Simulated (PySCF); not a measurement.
Gas-phase reaction: CrO2Cl2 + 3 F2O = CrO3 + 2 ClO + 6 F

Energies from PySCF (xtb for GFN2), thermal terms from the rigid-rotor harmonic-oscillator model, ideal gas at 1 bar. S°(298 K) at PBE0/def2-TZVP differs from the NASA 1993 table for CrO3 (+11 J/mol/K); whether the harmonic model or the table's entry is off was not settled. † marks an energy on the PBE0/def2-TZVP geometry and frequencies; other levels use their own. 6-31G* has spherical d functions here. Open shells (unrestricted): ClO (multiplicity 2, electronic degeneracy 4), F (multiplicity 2, electronic degeneracy 6); the rest are closed-shell singlets. GFN2 has no spin-polarisation term. Spin-orbit splitting is ignored; it lowers the true energy and changes the entropy of ClO, F. B3LYP is the form with VWN-RPA correlation. The harmonic model lacks anharmonicity and excited electronic states, which grow with temperature; levels with a mode under 35 cm⁻¹ are left out. Strong static correlation: CrO3.

| level | ΔE electronic, kJ | ΔH°(298 K), kJ | ΔS°(298 K), J/K | ΔG°(1000 K), kJ |
|---|---|---|---|---|
| B3LYP/6-31G* | 920 | 904 | 627 | 267 |
| B3LYP/def2-TZVP† | 822 | 804 | 629 | 163 |
| BLYP/def2-TZVP† | 968 | 950 | 629 | 309 |
| GFN2-xTB | 1323 | 1311 | 621 | 681 |
| M06-2X/def2-TZVP† | 820 | 802 | 629 | 161 |
| PBE/def2-TZVP† | 1070 | 1052 | 629 | 411 |
| PBE0/def2-SVP† | 879 | 861 | 629 | 220 |
| PBE0/def2-TZVP | 827 | 810 | 629 | 169 |
| LDA/def2-TZVP† | 1506 | 1488 | 629 | 847 |
| ωB97M-V/def2-TZVP† | 866 | 848 | 629 | 207 |
ΔH° is lowest at M06-2X/def2-TZVP† and highest at LDA/def2-TZVP†. No reference value is set beside these.
